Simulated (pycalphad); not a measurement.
All values are pycalphad results on the COST 507 light-alloy database (1999) (1 atm), not direct measurements. The data set is of 1999 and partly superseded. Phase fractions are per mole of atoms.

### Question
Compare equilibrium and Scheil-Gulliver solidification of Al-78.37Zn (wt.%).

### Answer
Both start at the liquidus, 763 K. In full equilibrium the last liquid goes at 677 K (range 86 K), and at 650 K the alloy holds fcc. With no diffusion in the solid (Scheil-Gulliver, steps of 2 K) the liquid lasts to an invariant point at 654 K (range 109 K), where the last 0.39 of it freezes; the solid then holds fcc 0.72, hcp (Zn) 0.28.

| last step ahead of the change, T (K) | liquid left there | liquid composition there (wt.%) | solids forming below it |
|---|---|---|---|
| 763 | 1.00 | 78.4 Zn | fcc |
| 654 | 0.39 | 94.8 Zn | fcc + hcp (Zn) |
Solids once formed stay as they are in this model, so peritectic reactions do not proceed; the changes are located to one step.
